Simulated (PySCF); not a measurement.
C3H4O2, SMILES O=C/C=C\O.

Geometry optimised at ωB97X-D3(BJ)/def2-SVP. Other conformers were not sampled.

The numbers are results of PBE/def2-TZVP run with PySCF, not measurements.

Symmetry labels are those of the subgroup Cs that the program uses (full group Cs).

Computed valence orbital energies around the gap with their symmetry:
```json
[
 {"orbital": "HOMO−7", "symmetry": "A'", "energy (eV)": "-11.81"},
 {"orbital": "HOMO−6", "symmetry": "A'", "energy (eV)": "-11.00"},
 {"orbital": "HOMO−5", "symmetry": "A\"", "energy (eV)": "-10.65"},
 {"orbital": "HOMO−4", "symmetry": "A'", "energy (eV)": "-10.64"},
 {"orbital": "HOMO−3", "symmetry": "A\"", "energy (eV)": "-9.55"},
 {"orbital": "HOMO−2", "symmetry": "A'", "energy (eV)": "-9.19"},
 {"orbital": "HOMO−1", "symmetry": "A\"", "energy (eV)": "-6.34"},
 {"orbital": "HOMO", "symmetry": "A'", "energy (eV)": "-6.20"},
 {"orbital": "LUMO", "symmetry": "A\"", "energy (eV)": "-2.71"},
 {"orbital": "LUMO+1", "symmetry": "A\"", "energy (eV)": "0.51"},
 {"orbital": "LUMO+2", "symmetry": "A'", "energy (eV)": "0.74"},
 {"orbital": "LUMO+3", "symmetry": "A'", "energy (eV)": "1.55"}
]
```
